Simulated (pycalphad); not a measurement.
Computed with pycalphad from the COST 507 light-alloy database (1999), at 1 atm. The database dates from 1999; later assessments differ in places, in temperatures and in the compounds included. Amounts are mole fractions of atoms.

Question: Give the equilibrium state of Y-18.09Cu (wt.%) at 1077 °C.

Answer: liquid, fraction 0.808, with 22.8 Cu wt.%; hcp, fraction 0.192, with <0.01 Cu wt.%.

Question: Give the equilibrium state of Y-18.09Cu (wt.%) at 777 °C.

Answer: 
```
T = 1050.00 K, P = 101325 Pa, N = 1 mol of atoms
G = -68987 J/mol, H = 10986 J/mol, S = 76.16 J/(mol K)  (SER reference)
chemical potentials (J/mol): Y -62525, Cu -89905
phase             fraction       x(Y)      x(Cu)
HCP_A3              0.5280     1.0000   5.98e-07
CUY                 0.4720     0.5000     0.5000
```

Database names, with the compositions (at.%) that they take in these runs: CUY: Y 50 Cu 50. HCP_A3 is hcp.
